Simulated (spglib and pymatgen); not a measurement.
The cell below is in an arbitrary setting: basis, origin, orientation and order of atoms are not standard.

```cif
data_Ti2Zn6
_chemical_formula_sum 'Ti2 Zn6'
_space_group_name_H-M_alt 'P 1'
_space_group_IT_number 1
_cell_length_a 7.03904
_cell_length_b 5.57146
_cell_length_c 4.30197
_cell_angle_alpha 90.000
_cell_angle_beta 127.673
_cell_angle_gamma 113.313
loop_
_space_group_symop_operation_xyz
  'x, y, z'
loop_
_atom_site_label
_atom_site_type_symbol
_atom_site_fract_x
_atom_site_fract_y
_atom_site_fract_z
_atom_site_occupancy
Ti1 Ti 0.15131 0.82536 0.75258 1
Ti2 Ti 0.81798 0.15869 0.91925 1
Zn1 Zn 0.64941 0.32725 0.25069 1
Zn2 Zn 0.64941 0.82157 0.25069 1
Zn3 Zn 0.31987 0.65680 0.42115 1
Zn4 Zn 0.15510 0.32725 0.75638 1
Zn5 Zn 0.81418 0.65680 0.91546 1
Zn6 Zn 0.31987 0.16248 0.42115 1
```

Problem. Reduce this cell to its standard setting and name the space group.

Solution. Hexagonal, point group 6/mmm, Pearson symbol hP8; the primitive cell holds 8 atoms. Sites, in one of the equivalent choices of origin:

Space group P6₃/mmc (No. 194); a = b = 5.571 Å, c = 4.302 Å, α = β = 90.00°, γ = 120.00°

| atom | site | symmetry | x | y | z |
|---|---|---|---|---|---|
| Ti | 2d | -6m2 | 0.6667 | 0.3333 | 0.2500 |
| Zn | 6h | mm2 | 0.1648 | 0.3295 | 0.2500 |

The structure is the DFT-relaxed one (GGA, GGA+U or r2SCAN) of Materials Project entry mp-1187531. Worked out with spglib and pymatgen to 0.01 Å.
